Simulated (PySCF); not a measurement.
Highest harmonic wavenumber (cm⁻¹) of eight boron compounds: PBE-D3(BJ) beside PBE0-D3(BJ), computed with PySCF for isolated molecules in the bases named; differences from unrounded values. The eight are the first of their class met in an unordered collection, after screening for sound electronic states; none was chosen by its value. Each level has its own optimised geometry.

```tsv
molecule	basis	PBE0-D3(BJ)	PBE-D3(BJ)	difference
C₂H₃BF₂O, SMILES OB(F)/C=C/F	def2-SVP	3939	[?]	[?]
C4H6BF, SMILES CCB(C#C)F	def2-SVP	3476	[?]	[?]
C2H4BFO2, SMILES FB1COCO1	def2-SVP	3129	3035	-94
C2H3BO3, SMILES O1CC(B1O)=O	def2-SVP	3931	3768	-163
C2H7BN2O, SMILES B(N)(/N=C/C)O	def2-SVP	3929	3759	-170
C3H3BF2O, SMILES FB(F)C1=CCO1	def2-SVP	3306	3212	-93
C2H4BFO2, SMILES O[C@@H]1COB1F	def2-SVP	3899	3719	-181
C4H5BF2, SMILES C=C1C[C@@H](F)B1F	def2-SVP	3248	[?]	[?]
```

Task: What belongs in the gaps? (The exact figures need the calculation; the answer reports its results.)

Result: 
- C₂H₃BF₂O, SMILES OB(F)/C=C/F, PBE-D3(BJ): 3769
- C₂H₃BF₂O, SMILES OB(F)/C=C/F, difference: -171
- C4H6BF, SMILES CCB(C#C)F, PBE-D3(BJ): 3392
- C4H6BF, SMILES CCB(C#C)F, difference: -84
- C4H5BF2, SMILES C=C1C[C@@H](F)B1F, PBE-D3(BJ): 3150
- C4H5BF2, SMILES C=C1C[C@@H](F)B1F, difference: -98

PBE-D3(BJ) lies below PBE0-D3(BJ) in 8 and above it in 0 of the eight; the mean signed difference is -132 and the largest -181 cm⁻¹.
